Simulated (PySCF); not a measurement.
Gas-phase reaction: 2 I2 + SiHCl ⇌ SiI4 + HCl

Computed with PySCF and rigid-rotor harmonic-oscillator thermochemistry at 1 bar. † marks an energy on the PBE0/def2-TZVP geometry and frequencies. MP2 and CCSD(T) freeze the core. All species are closed-shell singlets. I: scalar-relativistic def2 core potential, no spin-orbit coupling. SiHCl: computed as isolated molecules; such fragments, hydroxides, amides, oligomers or adducts are transient or little studied in the gas. MP2 isn't extrapolated to the basis-set limit; its ΔH°(298 K) is -442.8 kJ in def2-SVP and -478.9 kJ in def2-TZVPP. CCSD(T) isn't extrapolated to the basis-set limit. The harmonic model lacks anharmonicity and excited electronic states, which grow with temperature; levels with a mode under 35 cm⁻¹ are left out. Soft modes under 120 cm⁻¹ make the harmonic entropy rough for SiI4.

| level | ΔE electronic, kJ | ΔH°(298 K), kJ | ΔS°(298 K), J/K | ΔG°(600 K), kJ |
|---|---|---|---|---|
| CCSD(T)/def2-SVP† | -399 | -391 | -170 | -291 |
| HF/def2-TZVP† | -366 | -358 | -170 | -258 |
| MP2/def2-SVP† | -451 | -443 | -170 | -343 |
| MP2/def2-TZVPP† | -487 | -479 | -170 | -379 |
| PBE/def2-TZVP† | -392 | -384 | -170 | -284 |
| r2SCAN/def2-TZVP† | -433 | -425 | -170 | -324 |
| LDA/def2-TZVP† | -445 | -438 | -170 | -337 |
| ωB97M-V/def2-TZVP† | -408 | -400 | -170 | -300 |
| ωB97X-V/def2-TZVP† | -421 | -413 | -170 | -313 |
ΔH° is lowest at MP2/def2-TZVPP† and highest at HF/def2-TZVP†. No reference value is set beside these.
